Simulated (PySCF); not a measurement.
Gas-phase reaction: 4 BrF + O2 → 2 Br2 + 2 F2O

Energies from PySCF (xtb for GFN2), thermal terms from the rigid-rotor harmonic-oscillator model, ideal gas at 1 bar. † marks an energy on the PBE0/def2-TZVP geometry and frequencies; other levels use their own. MP2 and CCSD(T) freeze the core. Open shells (unrestricted): O2 (multiplicity 3); the rest are closed-shell singlets. GFN2 has no spin-polarisation term. Br: all electrons, no relativistic terms. MP2 isn't extrapolated to the basis-set limit; its ΔH°(298 K) is 364.2 kJ in def2-SVP and 373.5 kJ in def2-TZVPP. CCSD(T) isn't extrapolated to the basis-set limit; its ΔH°(298 K) is 332.6 kJ in def2-SVP and 345.2 kJ in def2-TZVPP. The harmonic model lacks anharmonicity and excited electronic states, which grow with temperature; levels with a mode under 35 cm⁻¹ are left out.

```csv
level,"ΔE electronic, kJ","ΔH°(298 K), kJ","ΔS°(298 K), J/K","ΔG°(1800 K), kJ"
BLYP/def2-TZVP†,329,332,-137,579
CCSD(T)/def2-SVP†,329,333,-137,579
GFN2-xTB,2,5,-140,257
HF/def2-TZVP†,498,501,-137,747
MP2/def2-SVP†,361,364,-137,610
MP2/def2-TZVPP†,370,373,-137,620
PBE/def2-TZVP†,295,298,-137,544
PBE0/def2-SVP†,304,308,-137,554
r2SCAN/def2-TZVP†,316,319,-137,565
ωB97X-V/def2-TZVP†,348,351,-137,597
```
ΔH° is lowest at GFN2-xTB and highest at HF/def2-TZVP†. No reference value is set beside these.
